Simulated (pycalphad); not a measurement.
All values are pycalphad results on the COST 507 light-alloy database (1999) (1 atm), not direct measurements. The data set is of 1999 and partly superseded. Diffusion is slow at the low end, where real alloys seldom reach equilibrium.

Molar enthalpy of Zr-0.99Al (at.%) in equilibrium (SER reference):

```json
[
 {"T (°C)": "2027", "H (kJ/mol)": "87.51", "phases": "LIQUID"},
 {"T (°C)": "1927", "H (kJ/mol)": "83.30", "phases": "LIQUID"},
 {"T (°C)": "1827", "H (kJ/mol)": "62.92", "phases": "BCC_A2 + LIQUID"},
 {"T (°C)": "1727", "H (kJ/mol)": "55.00", "phases": "BCC_A2"},
 {"T (°C)": "1627", "H (kJ/mol)": "51.61", "phases": "BCC_A2"},
 {"T (°C)": "1527", "H (kJ/mol)": "48.32", "phases": "BCC_A2"},
 {"T (°C)": "1427", "H (kJ/mol)": "45.14", "phases": "BCC_A2"},
 {"T (°C)": "1327", "H (kJ/mol)": "42.04", "phases": "BCC_A2"},
 {"T (°C)": "1227", "H (kJ/mol)": "39.02", "phases": "BCC_A2"},
 {"T (°C)": "1127", "H (kJ/mol)": "36.07", "phases": "BCC_A2"},
 {"T (°C)": "1027", "H (kJ/mol)": "33.18", "phases": "BCC_A2"},
 {"T (°C)": "927", "H (kJ/mol)": "30.35", "phases": "BCC_A2"},
 {"T (°C)": "827", "H (kJ/mol)": "23.20", "phases": "HCP_A3"},
 {"T (°C)": "727", "H (kJ/mol)": "19.87", "phases": "HCP_A3"},
 {"T (°C)": "627", "H (kJ/mol)": "16.63", "phases": "HCP_A3"},
 {"T (°C)": "527", "H (kJ/mol)": "13.48", "phases": "HCP_A3"},
 {"T (°C)": "427", "H (kJ/mol)": "10.42", "phases": "HCP_A3"},
 {"T (°C)": "327", "H (kJ/mol)": "7.45", "phases": "HCP_A3"},
 {"T (°C)": "227", "H (kJ/mol)": "4.55", "phases": "HCP_A3 + ALZR3"}
]
```

Cooling from 1927 °C to 1727 °C, across the freezing range, releases 28.3 kJ/mol, or 312 J/g. The slope is 42 J/(mol K) in the liquid and 34 J/(mol K) just below the solidus, where it includes any heat of precipitation. Liquidus 1842 °C, solidus 1812 °C. Changes were sought between steps of 100 K, so a narrower field can be missed.

Database names, with the compositions (at.%) that they take in these runs: ALZR3: Zr 75 Al 25. BCC_A2 is bcc; HCP_A3 is hcp.
